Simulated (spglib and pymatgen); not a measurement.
Ti₅MnSb₂: tetragonal, a = 10.4739 Å, b = 10.4739 Å, c = 5.1696 Å, α = 90.00°, β = 90.00°, γ = 90.00°.

Task: Compute d for (0 3 -2) and (1 -1 3) and their interplanar angle.

Result: d(0 3 -2) = 2.077 Å, d(1 -1 3) = 1.678 Å, angle between normals 151.4°; both lie in the zone [7 -2 -3].

Task: Give the spacings of the planes (320) and (232) and the angle between them.

Result: d(320) = 2.905 Å, d(232) = 1.931 Å, angle between normals 52.1°; both lie in the zone [4 -6 5].

Task: Compute d for (123) and (232) and their interplanar angle.

Result: d(123) = 1.617 Å, d(232) = 1.931 Å, angle between normals 21.7°; both lie in the zone [-5 4 -1].

The structure is the DFT-relaxed one (GGA, GGA+U or r2SCAN) of Materials Project entry mp-1208261. Worked out with spglib and pymatgen to 0.01 Å.
